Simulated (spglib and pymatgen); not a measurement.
The cell below is in an arbitrary setting: basis, origin, orientation and order of atoms are not standard.

```yaml
crystal:
  lattice:
    - [2.75249, -2.83057, 1.43847]
    - [-2.74726, 4.73836, 2.30558]
    - [-0.41738, -3.37346, 6.43570]
  atoms:
    - { symbol: Al, position: [0.24531, 0.11169, 0.74101] }
    - { symbol: Al, position: [0.24531, 0.61169, 0.74101] }
    - { symbol: Al, position: [0.74531, 0.11169, 0.24101] }
    - { symbol: Er, position: [0.74531, 0.61169, 0.24101] }
```

Task: Reduce this cell to its standard setting and name the space group.

Result: Cubic, point group m-3m, Pearson symbol cP4, Cu3Au type structure; the primitive cell holds 4 atoms. Sites, in one of the equivalent choices of origin:

Space group Pm-3m (No. 221); a = b = c = 4.202 Å, α = β = γ = 90.00°

```
atom  site  symmetry       x       y       z
----  ----  --------  ------  ------  ------
Er      1a      m-3m  0.0000  0.0000  0.0000
Al      3c    4/mm.m  0.0000  0.5000  0.5000
```

The structure is the DFT-relaxed one (GGA, GGA+U or r2SCAN) of Materials Project entry mp-2134. Worked out with spglib and pymatgen to 0.01 Å.
